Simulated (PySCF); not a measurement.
Gas-phase reaction: 2 H₃SiOH + 2 SiO(OH)₂ + 3 O₂ ⇌ 2 Si₂O(OH)₆

Method: PySCF energies (xtb for GFN2) plus ideal-gas RRHO corrections (1 bar). † marks an energy on the PBE0/def2-TZVP geometry and frequencies; other levels use their own. 6-31G* has spherical d functions here. Open shells (unrestricted): O₂ (multiplicity 3); the rest are closed-shell singlets. GFN2 has no spin-polarisation term. B3LYP is the form with VWN-RPA correlation. H₃SiOH, SiO(OH)₂, Si₂O(OH)₆: computed as isolated molecules; such fragments, hydroxides, amides, oligomers or adducts are transient or little studied in the gas.

HF/def2-TZVP† gives ΔH°(298 K) = -2504 kJ.

Q: What do B3LYP/6-31G*, GFN2-xTB, HF/6-31G* give?

A: B3LYP/6-31G*: -2369 kJ; GFN2-xTB: -2848 kJ; HF/6-31G*: -2382 kJ. For scale, ΔH°(298 K) is -2504 kJ at this level, -2682 kJ at ωB97M-V/def2-TZVP†, and runs from -2848 to -2335 kJ over the 18 levels computed.
